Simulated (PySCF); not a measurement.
Gas-phase reaction: SiH₂Cl₂ + SiH₄ = Si₂H₆ + 2 Cl

Computed with PySCF and rigid-rotor harmonic-oscillator thermochemistry at 1 bar. † marks an energy on the PBE0/def2-TZVP geometry and frequencies; other levels use their own. CCSD(T) freezes the core. 6-31G* has spherical d functions here. Open shells (unrestricted): Cl (multiplicity 2, electronic degeneracy 6); the rest are closed-shell singlets. Spin-orbit splitting is ignored; it lowers the true energy and changes the entropy of Cl. B3LYP is the form with VWN-RPA correlation. CCSD(T) isn't extrapolated to the basis-set limit; its ΔH°(298 K) is 534.1 kJ in def2-SVP and 579.6 kJ in def2-TZVPP. The harmonic model lacks anharmonicity and excited electronic states, which grow with temperature; levels with a mode under 35 cm⁻¹ are left out. Internal rotation in Si₂H₆ is treated as a harmonic vibration of one conformer, which makes the entropy rough.

ΔH° and ΔS° at 298 K: B3LYP/def2-TZVP† 576 kJ, 119 J/K; CCSD(T)/def2-SVP† 534 kJ, 119 J/K; CCSD(T)/def2-TZVPP† 580 kJ, 119 J/K; HF/6-31G* 429 kJ, 118 J/K; HF/def2-TZVP† 462 kJ, 119 J/K.

Problem. With the heat capacities included, give log10 K (1 bar) at 800, 1000, 1400, 1600, 2500 K from B3LYP/def2-TZVP†, CCSD(T)/def2-SVP†, CCSD(T)/def2-TZVPP†, HF/6-31G*, HF/def2-TZVP†.

Solution. 
```json
[
 {"T (K)": "800", "B3LYP/def2-TZVP†": "-31.1", "CCSD(T)/def2-SVP†": "-28.4", "CCSD(T)/def2-TZVPP†": "-31.4", "HF/6-31G*": "-21.6", "HF/def2-TZVP†": "-23.7"},
 {"T (K)": "1000", "B3LYP/def2-TZVP†": "-23.5", "CCSD(T)/def2-SVP†": "-21.3", "CCSD(T)/def2-TZVPP†": "-23.7", "HF/6-31G*": "-15.9", "HF/def2-TZVP†": "-17.6"},
 {"T (K)": "1400", "B3LYP/def2-TZVP†": "-14.7", "CCSD(T)/def2-SVP†": "-13.2", "CCSD(T)/def2-TZVPP†": "-14.9", "HF/6-31G*": "-9.3", "HF/def2-TZVP†": "-10.5"},
 {"T (K)": "1600", "B3LYP/def2-TZVP†": "-12.0", "CCSD(T)/def2-SVP†": "-10.6", "CCSD(T)/def2-TZVPP†": "-12.1", "HF/6-31G*": "-7.2", "HF/def2-TZVP†": "-8.3"},
 {"T (K)": "2500", "B3LYP/def2-TZVP†": "-5.0", "CCSD(T)/def2-SVP†": "-4.1", "CCSD(T)/def2-TZVPP†": "-5.1", "HF/6-31G*": "-2.0", "HF/def2-TZVP†": "-2.6"}
]
```
